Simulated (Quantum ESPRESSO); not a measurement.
Output of a Quantum ESPRESSO run (abridged):

```
     file Rh.pbe-spn-rrkjus_psl.1.0.0.UPF: wavefunction(s)  4S 5S renormalized
     Message from routine setup:
     using ibrav=0 with symmetry is DISCOURAGED, use correct ibrav instead
     G-vector sticks info
     --------------------
     sticks:   dense  smooth     PW     G-vecs:    dense   smooth      PW
     Sum         745     433    151                13635     5961    1139

     bravais-lattice index     =            0
     lattice parameter (alat)  =       5.1031  a.u.
     unit-cell volume          =      93.9692 (a.u.)^3
     number of atoms/cell      =            1
     number of atomic types    =            1
     number of electrons       =        17.00
     number of Kohn-Sham states=           13
     kinetic-energy cutoff     =      60.0000  Ry
     charge density cutoff     =     420.0000  Ry
     scf convergence threshold =      1.0E-10
     mixing beta               =       0.7000
     number of iterations used =            8  plain     mixing
     Exchange-correlation= PBE
                           (   1   4   3   4   0   0   0)

     crystal axes: (cart. coord. in units of alat)
               a(1) = (   0.000000   0.707107   0.707107 )
               a(2) = (   0.707107   0.000000   0.707107 )
               a(3) = (   0.707107   0.707107   0.000000 )

     reciprocal axes: (cart. coord. in units 2 pi/alat)
               b(1) = ( -0.707107  0.707107  0.707107 )
               b(2) = (  0.707107 -0.707107  0.707107 )
               b(3) = (  0.707107  0.707107 -0.707107 )

     ./Rh.pbe-spn-rrkjus_psl.1.0.0.UPF
     Pseudo is Ultrasoft + core correction, Zval = 17.0
     Using radial grid of 1233 points,  6 beta functions with:
     Q(r) pseudized with 0 coefficients

     atomic species   valence    mass     pseudopotential
     Rh               17.00   102.90550     Rh( 1.00)

     48 Sym. Ops., with inversion, found

   Cartesian axes

     site n.     atom                  positions (alat units)
         1        Rh     tau(   1) = (   0.0000000   0.0000000   0.0000000  )

   Crystallographic axes

     site n.     atom                  positions (cryst. coord.)
         1        Rh     tau(   1) = (  0.0000000  0.0000000  0.0000000  )

     number of k points=   120  Fermi-Dirac smearing, width (Ry)=  0.0073
                       cart. coord. in units 2pi/alat
        k(    1) = (   0.0000000   0.0000000   0.0000000), wk =   0.0005926
        k(    2) = (   0.0471405   0.0471405  -0.0471405), wk =   0.0047407
        k(    3) = (   0.0942809   0.0942809  -0.0942809), wk =   0.0047407
   [... 117 lines left out ...]

     Dense  grid:    13635 G-vectors     FFT dimensions: (  36,  36,  36)

     Smooth grid:     5961 G-vectors     FFT dimensions: (  25,  25,  25)

     Initial potential from superposition of free atoms

     starting charge      16.9995, renormalised to      17.0000

     Self-consistent Calculation

     iteration #  1     ecut=    60.00 Ry     beta= 0.70
     Davidson diagonalization with overlap

---- Real-time Memory Report at c_bands before calling an iterative solver
            87 MiB given to the printing process from OS
            32 MiB allocation reported by mallinfo(arena+hblkhd)
------------------
     ethr =  1.00E-02,  avg # of iterations =  4.0

     Threshold (ethr) on eigenvalues was too large:
     Diagonalizing with lowered threshold

     Davidson diagonalization with overlap

---- Real-time Memory Report at c_bands before calling an iterative solver
           107 MiB given to the printing process from OS
            35 MiB allocation reported by mallinfo(arena+hblkhd)
------------------
     ethr =  2.31E-05,  avg # of iterations =  3.6

     total energy              =    -226.46662747 Ry
     estimated scf accuracy    <       0.00419177 Ry

     iteration #  2     ecut=    60.00 Ry     beta= 0.70
     Davidson diagonalization with overlap

---- Real-time Memory Report at c_bands before calling an iterative solver
           110 MiB given to the printing process from OS
            39 MiB allocation reported by mallinfo(arena+hblkhd)
------------------
     ethr =  2.47E-05,  avg # of iterations =  2.0

     total energy              =    -226.46750319 Ry
     estimated scf accuracy    <       0.00193333 Ry

     iteration #  3     ecut=    60.00 Ry     beta= 0.70
     Davidson diagonalization with overlap

---- Real-time Memory Report at c_bands before calling an iterative solver
           110 MiB given to the printing process from OS
            39 MiB allocation reported by mallinfo(arena+hblkhd)
------------------
     ethr =  1.14E-05,  avg # of iterations =  2.0

     total energy              =    -226.46794331 Ry
     estimated scf accuracy    <       0.00004550 Ry

     iteration #  4     ecut=    60.00 Ry     beta= 0.70
     Davidson diagonalization with overlap

---- Real-time Memory Report at c_bands before calling an iterative solver
           110 MiB given to the printing process from OS
            39 MiB allocation reported by mallinfo(arena+hblkhd)
------------------
     ethr =  2.68E-07,  avg # of iterations =  1.6

     total energy              =    -226.46794740 Ry
     estimated scf accuracy    <       0.00000033 Ry

     iteration #  5     ecut=    60.00 Ry     beta= 0.70
     Davidson diagonalization with overlap

---- Real-time Memory Report at c_bands before calling an iterative solver
           110 MiB given to the printing process from OS
            39 MiB allocation reported by mallinfo(arena+hblkhd)
------------------
     ethr =  1.92E-09,  avg # of iterations =  3.9

     total energy              =    -226.46794764 Ry
     estimated scf accuracy    <          7.4E-09 Ry

     iteration #  6     ecut=    60.00 Ry     beta= 0.70
     Davidson diagonalization with overlap

---- Real-time Memory Report at c_bands before calling an iterative solver
           111 MiB given to the printing process from OS
            39 MiB allocation reported by mallinfo(arena+hblkhd)
------------------
     ethr =  4.34E-11,  avg # of iterations =  2.0

     End of self-consistent calculation

          k = 0.0000 0.0000 0.0000 (   725 PWs)   bands (ev):

   -56.5259 -23.9956 -23.9956 -23.9956  14.4877  19.3377  19.3377  19.3377
    21.3837  21.3837  38.4341  43.7621  43.7621

     occupation numbers
     1.0000   1.0000   1.0000   1.0000   1.0000   1.0000   1.0000   1.0000
     0.9999   0.9999   0.0000   0.0000   0.0000

          k = 0.0471 0.0471-0.0471 (   731 PWs)   bands (ev):

   -56.5213 -24.0268 -23.9998 -23.9998  14.6637  19.2610  19.4061  19.4061
    21.3462  21.3462  38.6808  42.8085  44.0117

     occupation numbers
     1.0000   1.0000   1.0000   1.0000   1.0000   1.0000   1.0000   1.0000
     1.0000   1.0000   0.0000   0.0000   0.0000

   [... 118 blocks of this kind left out ...]

     the Fermi energy is    22.3500 ev

!    total energy              =    -226.46794764 Ry
     estimated scf accuracy    <          7.9E-11 Ry
     smearing contrib. (-TS)   =      -0.00330354 Ry
     internal energy E=F+TS    =    -226.46464409 Ry

     The total energy is F=E-TS. E is the sum of the following terms:
     one-electron contribution =     -50.99079243 Ry
     hartree contribution      =      37.79022648 Ry
     xc contribution           =     -29.66284545 Ry
     ewald contribution        =    -183.60123269 Ry

     convergence has been achieved in   6 iterations

     Forces acting on atoms (cartesian axes, Ry/au):

     atom    1 type  1   force =     0.00000000    0.00000000    0.00000000

     Total force =     0.000000     Total SCF correction =     0.000000

          total   stress  (Ry/bohr**3)                   (kbar)     P=       18.45
   0.00012542   0.00000000   0.00000000           18.45        0.00        0.00
   0.00000000   0.00012542   0.00000000            0.00       18.45        0.00
   0.00000000   0.00000000   0.00012542            0.00        0.00       18.45

   JOB DONE.
```

Question: What input produced this log?

Answer: Other spellings and defaults could give the same log, and not every line can be read from it. The input that was run (DFT, PBE, plane waves, PSlibrary ultrasoft (PBE) pseudopotentials):

```fortran
&control
    calculation = 'scf'
    outdir = './tmp/'
    pseudo_dir = './'
    verbosity = 'high'
    tprnfor = .true.
    tstress = .true.
/
&system
    ibrav = 0
    nat = 1
    ntyp = 1
    ecutwfc = 60
    ecutrho = 420
    occupations = 'smearing'
    smearing = 'fermi-dirac'
    degauss = 0.0073499
/
&electrons
    conv_thr = 1e-10
/
ATOMIC_SPECIES
Rh   102.9055  Rh.pbe-spn-rrkjus_psl.1.0.0.UPF
ATOMIC_POSITIONS crystal
Rh    0.0000000000    0.0000000000    0.0000000000
K_POINTS automatic
15 15 15  0 0 0
CELL_PARAMETERS bohr
   0.0000000000     3.6084320350     3.6084320350
   3.6084320350     0.0000000000     3.6084320350
   3.6084320350     3.6084320350     0.0000000000
```

The starting cell has typed, rounded lattice constants, without a prior relaxation at this level. Its lattice was rescaled by up to half a per cent. Spin polarisation is off.
